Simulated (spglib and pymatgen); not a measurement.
An unreduced description of a crystal follows.

```xyz
11
Lattice="15.6539 3.6139 -6.5943 5.9308 4.0518 -6.5681 -16.2618 0.1813 7.2311" Properties=species:S:1:pos:R:3 pbc="T T T"
C     -7.5133     1.8882     2.0679
C     -8.7875     1.5940     2.6047
Cl     1.5823     4.3110    -3.6885
Cl    11.9859     6.7128    -8.0710
Cl    -0.0195     1.6505    -1.2793
Cl     3.7015     6.8369    -4.8014
Cl    -6.7020     4.4351    -0.4188
Pr    -9.1329     3.7867     1.1250
Pr    -5.4576     2.3628     1.2019
Pr    14.4168     7.3612    -9.6148
Pr     4.8107     4.7333    -3.1236
```

Problem. Determine the space group and list the independent atoms.

Solution. Orthorhombic, point group mmm, Pearson symbol oI22; the primitive cell holds 11 atoms. Sites, in one of the equivalent choices of origin:

Space group Immm (No. 71); a = 3.8960 Å, b = 7.8841 Å, c = 17.3663 Å, α = 90.00°, β = 90.00°, γ = 90.00°

```csv
atom,site,symmetry,x,y,z
Pr,4j,mm2,0.0000,0.5000,0.1720
Pr,4h,m2m,0.0000,0.2131,0.5000
C,4j,mm2,0.0000,0.5000,0.0407
Cl,8l,m..,0.0000,0.2741,0.3323
Cl,2a,mmm,0.0000,0.0000,0.0000
```

Structure: Materials Project mp-570498, relaxed with DFT. (spglib and pymatgen; tolerance 0.01 Å.)
